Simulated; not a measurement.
# Sc on Ta(100): change of the work function, part 6 of 6

Wanted: Δφ(θ) for Sc/Ta(100), starting from the hollow site.

Plane-wave DFT, PBEsol, built-in PAW.

So far, work function, upper face (eV): step 2 (the clean slab) 3.81; step 8 (the slab at 0.25 ML, atoms frozen) 3.13; step 9 (the substrate of the 0.25 ML cell alone) 3.83; step 10 (the adsorbate layer of the 0.25 ML cell alone) 3.63; step 12 (varying the input: kpoints.mp_grid.shift = [0.5, 0.5, 0.0]) 2.94.

### Step 13. Varying the input

System of this step: Ta(100). The cell holds 5 atoms: 5 Ta. Its edges and angles: a = 3.310 Å, b = 3.310 Å, c = 24.620 Å, α = 90.0°, β = 90.0°, γ = 90.0°. Vacuum lies along c.

An input spoilt on purpose, to show how the run answers: it repeats the earlier run at 0 ML with efield.amplitude to 1.5, and scf.max_iter set to 100.

input.yaml reads:

```yaml
crystal:
  lattice:
    - [3.31, 0.0, 0.0]
    - [0.0, 3.31, 0.0]
    - [0.0, 0.0, 24.62]
  atoms:
    - { symbol: Ta, position: [0.0, 0.0, 0.3655564582] }
    - { symbol: Ta, position: [0.5, 0.5, 0.4327782291] }
    - { symbol: Ta, position: [0.0, 0.0, 0.5] }
    - { symbol: Ta, position: [0.5, 0.5, 0.5672217709] }
    - { symbol: Ta, position: [0.0, 0.0, 0.6344435418] }
kpoints:
  mp_grid: { grid: [9, 9, 1] }
hamiltonian:
  xc: pbesol
scf:
  occupations: { method: fermi_dirac, width: 0.1 }
  convergence: { dr2_threshold: 1.0e-08 }
  max_iter: 100
efield:
  axis: 3
  dipole_correction: true
  ramp_position: 0.97
  ramp_width: 0.06
  amplitude: 1.5
relax:
  f_tol: 0.02
  max_steps: 60
  constraints: [{ sites: [0, 1] }]
output:
  write_potential: true
  write_density: true
  volumetric_format: npy
```

On the command line:

```bash
> dft run input.yaml --threads 4 --pin off --max-ram 12288MiB --backend cpu --events-out ev --progress --plain --runs-dir out
```

Numbers of over 12 decimals in the logs are rounded to 6 here.

What it wrote:

```text
[...]
Crystal: 5 atoms, lattice volume = 269.739 Å³
Basis set: ecut = 420 eV, 5323 PW (Γ), exchange–correlation on 48×48×360 points (8 copies of the dense FFT grid, shifted against one another)
Bands: 39, of which v1, the nominal top of the filled ones, is band 33 counted from 1 (32 counted from 0)
Symmetry: 8 space group operations
k-points: 15 of 81
[...]
SCF iter   1: F=—  HF=-49036.745058 eV  |F-HF|=—  |Δ(HF+E_count)|=         —  Δρ=5.02e-2  dr2=9.70e1  ethr=3.10e-3  p=1.164 e·Å  D=7.81e-1 V/Å  ΔV_dip=-19.22 eV  dr2_dipole=5.50e0  V_vac-E_F(+/−)=16.21/6.47 eV  ⟨swp⟩=10.5  Hψ=3210  notcnv=0
[...]
SCF iter  17: F=-49029.057611 eV  HF=-49029.057611 eV  |F-HF|=2.76e-10  |Δ(HF+E_count)|=   1.04e-8  Δρ=3.25e-7  dr2=1.30e-9  ethr=1.54e-11  p=1.031 e·Å  D=6.92e-1 V/Å  ΔV_dip=-17.03 eV  dr2_dipole=1.20e-10  V_vac-E_F(+/−)=12.34/0.83 eV  ⟨swp⟩=14.9  Hψ=5309  notcnv=0
WARN: efield: at this solve's end the planar-averaged density reaches 4.55e-4 e/Å³ inside the ramp window [0.9294, 0.1707] (bound 1e-5 e/Å³); the window's nearer edge stands 4.80 Å from this solve's nearest atom along the axis. Its free energy, forces, stress, dipole, levels and responses can be off, and this figure does not tell by how much. The cell may have no vacuum along `efield.axis`. A short vacuum, a low `basis.ecutwfc` or `basis.ecutrho_ratio` and negative occupations (`scf.occupations.method`) can put density there. See the manual's quickstart, § The vacuum guard
SCF 1 converged in 17 iterations: F = -49029.057611 eV  dr2 = 1.30e-9
[...]
relax step   1: F+E_penalty+E_count = -49029.05761060 eV  Δ(F+E_penalty+E_count) = +0.000e0 eV  max|allowed force component| = 1.753e0 eV/Å  Δτ_max = 0.0000 Å  (17 SCF iters, accepted)
[...]
SCF iter   1: F=—  HF=-49029.476518 eV  |F-HF|=—  |Δ(HF+E_count)|=         —  Δρ=1.30e-2  dr2=3.44e0  ethr=3.10e-3  p=1.031 e·Å  D=6.92e-1 V/Å  ΔV_dip=-17.03 eV  dr2_dipole=6.62e-1  V_vac-E_F(+/−)=12.44/0.93 eV  ⟨swp⟩=9.8  Hψ=2054  notcnv=1
[...]
SCF iter   9: F=-49029.259701 eV  HF=-49029.259701 eV  |F-HF|=3.93e-10  |Δ(HF+E_count)|=   1.20e-8  Δρ=8.05e-7  dr2=6.44e-9  ethr=1.54e-11  p=1.016 e·Å  D=6.82e-1 V/Å  ΔV_dip=-16.78 eV  dr2_dipole=1.36e-9  V_vac-E_F(+/−)=12.57/0.82 eV  ⟨swp⟩=12.9  Hψ=4968  notcnv=0
[...]
SCF 2 converged in 9 iterations: F = -49029.259701 eV  dr2 = 6.44e-9
[...]
relax step   2: F+E_penalty+E_count = -49029.25970090 eV  Δ(F+E_penalty+E_count) = -2.021e-1 eV  max|allowed force component| = 1.057e0 eV/Å  Δτ_max = 0.1948 Å  (9 SCF iters, accepted)
SCF iter   1: F=—  HF=-49029.565994 eV  |F-HF|=—  |Δ(HF+E_count)|=         —  Δρ=1.41e-2  dr2=5.66e0  ethr=3.10e-3  p=1.016 e·Å  D=6.82e-1 V/Å  ΔV_dip=-16.78 eV  dr2_dipole=9.21e-1  V_vac-E_F(+/−)=12.60/0.85 eV  ⟨swp⟩=8.2  Hψ=1893  notcnv=0
[...]
SCF iter  10: F=-49029.303444 eV  HF=-49029.303444 eV  |F-HF|=5.38e-10  |Δ(HF+E_count)|=   1.12e-8  Δρ=5.36e-7  dr2=3.65e-9  ethr=1.54e-11  p=1.004 e·Å  D=6.73e-1 V/Å  ΔV_dip=-16.58 eV  dr2_dipole=3.60e-10  V_vac-E_F(+/−)=12.81/0.85 eV  ⟨swp⟩=11.8  Hψ=5374  notcnv=0
[...]
SCF 3 converged in 10 iterations: F = -49029.303444 eV  dr2 = 3.65e-9
relax step   3: F+E_penalty+E_count = -49029.30344429 eV  Δ(F+E_penalty+E_count) = -4.374e-2 eV  max|allowed force component| = 3.274e-1 eV/Å  Δτ_max = 0.1943 Å  (10 SCF iters, accepted)
[...]
relax step   4: F+E_penalty+E_count = -49029.31444565 eV  Δ(F+E_penalty+E_count) = -1.100e-2 eV  max|allowed force component| = 8.456e-2 eV/Å  Δτ_max = 0.0712 Å  (8 SCF iters, accepted)
SCF iter   1: F=—  HF=-49029.314958 eV  |F-HF|=—  |Δ(HF+E_count)|=         —  Δρ=5.36e-4  dr2=2.72e-3  ethr=1.47e-4  p=1.011 e·Å  D=6.78e-1 V/Å  ΔV_dip=-16.69 eV  dr2_dipole=1.09e-6  V_vac-E_F(+/−)=12.69/0.85 eV  ⟨swp⟩=2.1  Hψ=860  notcnv=0
[...]
SCF iter   7: F=-49029.314849 eV  HF=-49029.314849 eV  |F-HF|=3.29e-9  |Δ(HF+E_count)|=   6.35e-9  Δρ=5.52e-7  dr2=1.08e-9  ethr=1.54e-11  p=1.009 e·Å  D=6.77e-1 V/Å  ΔV_dip=-16.67 eV  dr2_dipole=9.25e-12  V_vac-E_F(+/−)=12.70/0.84 eV  ⟨swp⟩=11.7  Hψ=5595  notcnv=0
[...]
SCF 5 converged in 7 iterations: F = -49029.314849 eV  dr2 = 1.08e-9
relax step   5: F+E_penalty+E_count = -49029.31484866 eV  Δ(F+E_penalty+E_count) = -4.030e-4 eV  max|allowed force component| = 5.359e-3 eV/Å  Δτ_max = 0.0110 Å  (7 SCF iters, accepted)
[...]
SCF converged after 7 iterations
Free energy (F): -49029.314849 eV
[...]
Internal energy: -49029.161812 eV  (E = F + TS)
E sigma→0 (E₀):  -49029.238330 eV
Entropy (-TS):   -0.153037 eV (-30.607 meV/atom)
Fermi energy:    3.358273 eV
Dipole field:    D = 0.677156 V/Å  (p = 1.009419 e·Å, saw-weighted, corrected)
Work function:   not extracted (applied field tilts the vacuum); planar V_es + V_field profile in the machine report
[...]
Vacuum region:   at the solve's end the planar-averaged density reaches 4.53e-4 e/Å³ inside the ramp window [0.9294, 0.1707] (bound 1e-5 e/Å³)
[...]
--- Forces (eV/Å), atoms counted from 1 ---
  atom   1  Ta     0.00000000     0.00000000     1.63837613
  atom   2  Ta    -0.00000000     0.00000000    -1.62721742
  atom   3  Ta    -0.00000000     0.00000000    -0.00247073
  atom   4  Ta    -0.00000000     0.00000000     0.00535912
  atom   5  Ta    -0.00000000     0.00000000    -0.00409234
  max |Σ_I F_I| component: 9.95e-3 eV/Å
--- Band table (eV; the first three rows and the last of 15) ---
  k-point 0: bands = [... 29 lower, 3.7352, 3.8093, 3.8093, 3.8185, 4.0606, 4.0606, 4.4285, 4.4285, ... 2 higher]
  k-point 1: bands = [... 29 lower, 3.1944, 3.3858, 3.4634, 3.8463, 3.9600, 4.0019, 4.1749, 4.5529, ... 2 higher]
  k-point 2: bands = [... 29 lower, 2.7141, 2.8023, 3.0865, 3.4739, 3.8529, 3.8538, 4.2585, 5.0925, ... 2 higher]
  k-point 14: bands = [... 29 lower, 2.2281, 2.2488, 2.9765, 3.1435, 4.9686, 5.1013, 5.3312, 5.3402, ... 2 higher]
--- Relaxed structure (5 steps of the walk, 5 accepted, 0 SCFs on fresh bases) ---
  F+E_penalty+E_count = -49029.31484866 eV   max|allowed force component| = 5.359e-3 eV/Å
  atoms:
    - { symbol: Ta, position: [0.0, 0.0, 0.3655564582] }
    - { symbol: Ta, position: [0.5, 0.5, 0.4327782291] }
    - { symbol: Ta, position: [0, 0.0, 0.498918] }
    - { symbol: Ta, position: [0.5, 0.5, 0.566378] }
    - { symbol: Ta, position: [0, 0.0, 0.623092] }
```

Elapsed: 20 s, on 4 threads of Arm Neoverse V2, shared host; peak memory 0.71 GiB.

| quantity | this run | earlier run | difference |
| --- | --- | --- | --- |
| dipole along the normal (e·Å) | 1.009 | 0.01373 | 1.00 |

The applied field differs between the two, so the dipoles differ in any case.

In so strong a field the program warns of density in the ramp of the sawtooth; these numbers are not the system's.

### Step 14. What came out

| Item | Value |
| --- | --- |
| work function of the clean face | 3.81 eV |
| work function at 0.11 ML | 3.49 eV |
| work function at 0.25 ML | 3.13 eV |
| work function at 0.5 ML | 2.65 eV |
| work function at 1 ML | 2.95 eV |
| dipole per adsorbate at 0.11 ML, positive end outwards | 0.85 D |
| step of the potential from the moved charge at 0.25 ML, upper less lower side, atoms held | -0.716 eV |

What this shows: Sc lowers the work function of Ta(100) at the lowest coverage, by 0.32 eV: the adsorbate layer has its positive end outwards. The dipole per adsorbate falls from 0.85 to 0.25 D as the layer fills. Neighbouring dipoles depolarise each other, and heights and bonding change with coverage too. The work function passes a minimum near 0.5 ML among the coverages run and rises again. The slab has 5 layers, at the tabulated experimental lattice constant, one starting site was run, and quantum-size effects of a slab this thin can reach one or two tenths of an eV. The main runs have no spin polarisation; a magnetic state could lie lower and would change these results.

[Logs are printed without paths, hosts, clocks, repeated set-up lines and the standing remarks that a program may print on its own settings, such as how far it seeks lower states.]

[Hosts, paths, dates, database ids (printed as entryN), source tags and the programs' standing remarks are cut or masked in the printed files.]

[Maps of the electrostatic potential energy from the program leave out the sawtooth potential of an applied field or a dipole correction, so their vacuum need not be flat; planar profiles and work functions include it.]
